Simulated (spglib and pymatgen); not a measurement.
Simulated powder pattern, Co Kα, λ = 1.79026 Å (kinematic, ideal powder, no thermal factors, no anomalous dispersion; the 14 strongest lines at most, above 1 %, up to 2θ = 90°):

```json
[
 {"2θ (°)": "24.45", "I/Imax (%)": "2.1"},
 {"2θ (°)": "25.42", "I/Imax (%)": "9.7"},
 {"2θ (°)": "35.56", "I/Imax (%)": "49"},
 {"2θ (°)": "43.03", "I/Imax (%)": "35"},
 {"2θ (°)": "50.11", "I/Imax (%)": "31"},
 {"2θ (°)": "50.64", "I/Imax (%)": "100"},
 {"2θ (°)": "52.22", "I/Imax (%)": "27"},
 {"2θ (°)": "57.01", "I/Imax (%)": "3.8"},
 {"2θ (°)": "69.90", "I/Imax (%)": "17"},
 {"2θ (°)": "74.01", "I/Imax (%)": "13"},
 {"2θ (°)": "75.29", "I/Imax (%)": "18"},
 {"2θ (°)": "78.87", "I/Imax (%)": "6.2"},
 {"2θ (°)": "84.48", "I/Imax (%)": "23"},
 {"2θ (°)": "87.78", "I/Imax (%)": "4.3"}
]
```

### Question
Pick the candidate that matches the pattern.
A. Ho6InCo2, Immm (No. 71), a = 9.3979 Å, b = 9.5722 Å, c = 9.8878 Å, α = β = γ = 90.00°
B. HoCu5Sn, Pnma (No. 62), a = 8.2131 Å, b = 4.9969 Å, c = 10.5795 Å, α = β = γ = 90.00°
C. HoCo3Cu2, P6/mmm (No. 191), a = b = 4.8817 Å, c = 4.0679 Å, α = β = 90.00°, γ = 120.00°
D. Ho(CoB)4, P4₂/nmc, origin choice 1 (No. 137), a = b = 5.0028 Å, c = 6.9742 Å, α = β = γ = 90.00°

### Answer
C, HoCo3Cu2, P6/mmm (No. 191), a = b = 4.8817 Å, c = 4.0679 Å, α = β = 90.00°, γ = 120.00°

Other candidates: Ho6InCo2, DFT-relaxed, Materials Project mp-1212180; Ho(CoB)4, DFT-relaxed, Materials Project mp-1188650; HoCu5Sn, DFT-relaxed, Materials Project mp-1211942.

The structure is the DFT-relaxed one (GGA, GGA+U or r2SCAN) of Materials Project entry mp-1018723. Worked out with spglib and pymatgen to 0.01 Å.
